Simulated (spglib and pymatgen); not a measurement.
Space group Pnma (No. 62); a = 9.3309 Å, b = 11.0483 Å, c = 9.3442 Å, α = β = γ = 90.00°

```csv
atom,site,symmetry,x,y,z
Rb,4c,.m.,0.1549,0.2500,0.0876
Rb,8d,1,0.0419,0.5407,0.2943
P,4c,.m.,0.2238,0.2500,0.5196
S,4c,.m.,0.2085,0.2500,0.7380
S,8d,1,0.3294,0.0970,0.4561
S,4c,.m.,0.0222,0.2500,0.4309
```

Task: Describe the stacking of atomic layers parallel to (010) and the surface mesh of an ideal cut.

Result: Surface mesh 9.331 Å × 9.344 Å, angle 90.0°, area 87.19 Å². The stacking repeats (up to a lateral shift) every 11.048 Å. Layers (atoms within 0.1 Å grouped), per mesh:

```
layer  height (Å)      atoms  gap to next (Å)
-----  ----------  ---------  ---------------
1            0.00  P2 Rb2 S4             1.69
2            1.69         S2             0.62
3            2.31        Rb2             0.90
4            3.21        Rb2             0.62
5            3.83         S2             1.69
6            5.52  P2 Rb2 S4             1.69
7            7.21         S2             0.62
8            7.84        Rb2             0.90
9            8.74        Rb2             0.62
10           9.36         S2             1.69
```

Coordinates from mp-16863 of the Materials Project (computed, not measured). Worked out with spglib and pymatgen to 0.01 Å.
